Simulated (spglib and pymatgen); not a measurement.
A powder of Er2Co12Ni5 is hexagonal.

Simulated powder pattern, Cu Kα1, λ = 1.54056 Å (kinematic, ideal powder, no thermal factors, no anomalous dispersion; the 18 strongest lines at most, above 1 %, up to 2θ = 90°):

| 2θ (°) | I/Imax (%) |
|---|---|
| 27.19 | 9.6 |
| 30.95 | 43 |
| 34.88 | 14 |
| 37.57 | 43 |
| 40.06 | 12 |
| 42.02 | 47 |
| 43.66 | 68 |
| 44.00 | 100 |
| 45.02 | 32 |
| 47.64 | 17 |
| 49.44 | 18 |
| 63.72 | 18 |
| 64.51 | 18 |
| 66.59 | 12 |
| 72.27 | 14 |
| 79.05 | 9.9 |
| 80.19 | 16 |
| 82.35 | 19 |

Question: Assign Miller indices and find the cell.

Answer: Centring P, a = b = 8.2861 Å, c = 8.0485 Å, α = β = 90.00°, γ = 120.00°. Lines: 27.19° (2 0 -2 1), 30.95° (1 1 -2 2), 34.88° (2 1 -3 1), 37.57° (3 0 -3 0), 40.06° (2 1 -3 2), 42.02° (2 0 -2 3), 43.66° (2 2 -4 0), 44.00° (3 0 -3 2), 45.02° (0004), 47.64° (2 1 -3 3), 49.44° (2 2 -4 2), 63.72° (4 1 -5 2), 64.51° (2 2 -4 4), 66.59° (3 2 -5 3), 72.27° (3 3 -6 2), 79.05° (4 2 -6 3), 80.19° (6 0 -6 0), 82.35° (3 0 -3 6). The structure behind the pattern has space group P6₃/mmc (No. 194); the lines alone need not fix it.

The structure is the DFT-relaxed one (GGA, GGA+U or r2SCAN) of Materials Project entry mp-1203663. Analysis: spglib and pymatgen, 0.01 Å.
